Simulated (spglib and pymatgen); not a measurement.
MoPd₂ structure problem

Input:

```
MoPd2
1.0
   -1.37353     1.97203     4.11381
    1.37353    -1.97203     4.11381
    1.37353     1.97203    -4.11381
Mo Pd
1 2
Cartesian
  0.00000   0.00000   0.00000
  0.00000   0.00000   2.75461
  0.00000   0.00000   5.47301
```

Q: What is the symmetry of this crystal? Give space group, standard cell and sites.

A: Orthorhombic, point group mmm, Pearson symbol oI6; the primitive cell holds 3 atoms. Sites, in one of the equivalent choices of origin:

Space group Immm (No. 71); a = 2.7471 Å, b = 3.9441 Å, c = 8.2276 Å, α = 90.00°, β = 90.00°, γ = 90.00°

```json
[
 {"atom": "Mo", "site": "2a", "symmetry": "mmm", "x": "0.0000", "y": "0.0000", "z": "0.0000"},
 {"atom": "Pd", "site": "4i", "symmetry": "mm2", "x": "0.0000", "y": "0.0000", "z": "0.3348"}
]
```

Coordinates from mp-1206704 of the Materials Project (computed, not measured). By spglib and pymatgen, symprec 0.01 Å.
